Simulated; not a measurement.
Space group Fm-3m (No. 225); a = 4.8361 Å, b = 4.8361 Å, c = 4.8361 Å, α = 90.00°, β = 90.00°, γ = 90.00°

| atom | site | symmetry | x | y | z |
|---|---|---|---|---|---|
| Si | 4a | m-3m | 0.0000 | 0.0000 | 0.0000 |
| Ru | 4b | m-3m | 0.5000 | 0.5000 | 0.5000 |

Q: Expand the sites to the full conventional cell.

A: 8 atoms, in fractional coordinates:

```tsv
atom	x	y	z
Si	0.0000	0.0000	0.0000
Si	0.0000	0.5000	0.5000
Si	0.5000	0.0000	0.5000
Si	0.5000	0.5000	0.0000
Ru	0.0000	0.0000	0.5000
Ru	0.0000	0.5000	0.0000
Ru	0.5000	0.0000	0.0000
Ru	0.5000	0.5000	0.5000
```

Cell and atoms are relaxed ones (PBEsol, not spin-polarised, no dispersion term). This is a model phase: the elements were set into a structure type, and it need not exist. (spglib and pymatgen; tolerance 0.01 Å.)
